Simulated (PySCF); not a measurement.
Gas-phase reaction: 2 GaH3 + F2 → 2 GaF + 3 H2

Method: PySCF energies plus ideal-gas RRHO corrections (1 bar). † marks an energy on the PBE0/def2-TZVP geometry and frequencies; other levels use their own. MP2 and CCSD(T) freeze the core. 6-31G* has spherical d functions here. All species are closed-shell singlets. B3LYP is the form with VWN-RPA correlation. Ga: all electrons, no relativistic terms. GaH3: computed as isolated molecules; such fragments, hydroxides, amides, oligomers or adducts are transient or little studied in the gas. MP2 isn't extrapolated to the basis-set limit; its ΔH°(298 K) is -715.3 kJ in def2-SVP and -743.5 kJ in def2-TZVPP. CCSD(T) isn't extrapolated to the basis-set limit; its ΔH°(298 K) is -696.2 kJ in def2-SVP and -711.5 kJ in def2-TZVPP. The harmonic model lacks anharmonicity and excited electronic states, which grow with temperature; levels with a mode under 35 cm⁻¹ are left out.

| level | ΔE electronic, kJ | ΔH°(298 K), kJ | ΔS°(298 K), J/K | ΔG°(800 K), kJ |
|---|---|---|---|---|
| B3LYP/6-31G* | -754 | -754 | 207 | -927 |
| B3LYP/def2-TZVP† | -761 | -765 | 208 | -939 |
| BLYP/def2-TZVP† | -779 | -783 | 208 | -957 |
| CCSD(T)/def2-TZVPP† | -708 | -711 | 208 | -885 |
| HF/6-31G* | -710 | -713 | 208 | -887 |
| HF/def2-TZVP† | -742 | -745 | 208 | -919 |
| MP2/def2-SVP† | -712 | -715 | 208 | -889 |
| MP2/def2-TZVPP† | -740 | -744 | 208 | -917 |
| PBE/def2-TZVP† | -720 | -723 | 208 | -897 |
| PBE0/def2-SVP† | -674 | -677 | 208 | -851 |
| ωB97M-V/def2-TZVP† | -729 | -733 | 208 | -907 |
ΔH° is lowest at BLYP/def2-TZVP† and highest at PBE0/def2-SVP†. No reference value is set beside these.
